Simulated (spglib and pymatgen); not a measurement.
Film: Lu(CoGe)6, P6/mmm (No. 191), a = b = 5.0591 Å, c = 7.8458 Å, α = β = 90.00°, γ = 120.00°.

Substrate: CaF2, Fm-3m (No. 225), a = b = c = 5.5160 Å, α = β = γ = 90.00°; face (001).

### Question
Find a small coincidence cell for low-index faces of Lu(CoGe)6 on CaF2 (001), and its misfit.

### Answer
Several could match; the one computed here: lattice matching after Zur and McGill, cells up to 250 Å², about 3 % in length and 1 % in angle, strain as put on the film; geometry alone, chemistry at the interface ignored.

| film face | film meshes | substrate meshes | area (Å²) | side 1 (Å) | side 2 (Å) | angle (°) | strain 1 (%) | strain 2 (%) |
|---|---|---|---|---|---|---|---|---|
| (001) | none | – | – | – | – | – | – | – |
| (100) | 3 | 8 | 121.7 | 7.80 | 15.60 | 90.0 | -0.6 | +2.8 |
| (110) | none | – | – | – | – | – | – | – |
| (101) | none | – | – | – | – | – | – | – |

CaF2: Coordinates from mp-2741 of the Materials Project (computed, not measured).

Coordinates from mp-1104467 of the Materials Project (computed, not measured). Worked out with spglib and pymatgen to 0.01 Å.
